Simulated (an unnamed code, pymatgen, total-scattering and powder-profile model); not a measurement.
**Which form of NaHI₂?**

Calculated pattern (pymatgen): kinematic powder X-ray diffraction, neutral independent atoms without anomalous dispersion, Lorentz-polarisation factor of an unpolarised beam without monochromator, isotropic B of 0.77 Å² (I), 0.92 Å² (Na) and 1.51 Å² (H). In this Laue class inequivalent planes fall at the same angle; a line is named by one strong member, which may differ between radiations.

Reference patterns for Cu Kα (mean) X-rays, λ = 1.54184 Å (the strongest 22 lines at most, each phase's strongest in the range = 100):

A. NaHI2: R-3m, a = 4.947 Å, c = 21.211 Å, 12 atoms in the cell, 3.08 g/cm³.

```
2θ (°)   d (Å)      I  hkl
 12.52  7.0702   10.1  003
 21.16  4.1993  100.0  101
 22.38  3.9722   42.7  012
 25.19  3.5351   28.0  006
 26.75  3.3324   28.5  104
 29.64  3.0144   81.3  015
 36.31  2.4738   24.3  107
 36.32  2.4734   50.9  110
 38.19  2.3567    1.1  009
 38.56  2.3347    3.6  113
 39.99  2.2545    0.1  018
 42.41  2.1312   14.9  021
 43.08  2.0996    6.8  202
 44.72  2.0266   33.4  116
```

B. NaHI2: C2, a = 7.592 Å, b = 8.550 Å, c = 4.506 Å, β = 107.30°, 8 atoms in the cell, 3.30 g/cm³.

d 5.529 Å (7.1, 110), d 4.302 Å (65, 001), d 4.275 Å (100, 020), d 3.844 Å (28, 1 1 -1), d 3.624 Å (56, 200), d 3.297 Å (63, 2 0 -1), d 3.074 Å (45, 111), d 3.032 Å (79, 021), d 2.765 Å (77, 220), d 2.652 Å (3.0, 130), d 2.611 Å (46, 2 2 -1), d 2.438 Å (15, 201), d 2.376 Å (12, 1 3 -1), d 2.345 Å (3.0, 3 1 -1), d 2.325 Å (6.7, 310), d 2.178 Å (27, 1 1 -2), d 2.155 Å (10, 131), d 2.152 Å (4.6, 2 0 -2), d 2.151 Å (4.5, 002), d 2.138 Å (17, 040), d 2.118 Å (12, 221)

All phases are invented structures, not known compounds.

Simulated profile: kinematic lines, pseudo-Voigt shape with a Gaussian part from the instrument and a Lorentzian part 0.9λ/(D cos θ) + 4ε tan θ from the sample; no absorption or asymmetry.

The scan: X-rays of λ = 0.4592 Å; 2° to 10° in steps of 0.005°; instrument width H² = U tan²θ + V tan θ + W with U = 0.00207, V = -2.41e-05, W = 0.000164 deg²; strongest peak 30000 counts, Poisson noise, background 1 % of it at low angle. Picked peaks:

```
2θ (°)  height
 4.760     7.9
 6.119    69.1
 6.157   100.0
 6.849    28.0
 7.264    55.0
 7.988    58.1
 8.566    43.2
 8.685    75.5
 9.528    68.9
 9.932     2.8
```

**Question.** Which of the listed phases is the sample?

B (NaHI2, C2): its lines 001 (d = 4.302 Å) at 6.12°, 020 (d = 4.275 Å) at 6.16°, 2 0 -1 (d = 3.297 Å) at 7.99° and 220 (d = 2.765 Å) at 9.53° stand free of the others.

The sample is form B alone (microstrain 0.0005).

Measured cost of this study's runs, whether or not they are used above (NaHI2), all on 4 threads of Arm Neoverse N1, shared host:

| program | run | level | atoms | k-mesh | cutoff | runs | wall time |
| --- | --- | --- | --- | --- | --- | --- | --- |
| pymatgen | X-ray powder pattern | – | – | – | – | 2 | 2.2 s each |
| unnamed code | cell relaxation | PBE | 4 | 7×7×7 | 420 eV | 1 | 28 s |
| unnamed code | cell relaxation | PBE | 4 | 5×5×6 | 420 eV | 1 | 89 s |

[Logs are printed without paths, hosts, clocks, repeated set-up lines and the standing remarks that a program may print on its own settings, such as how far it seeks lower states.]

[A formula made up here can match a known compound.]
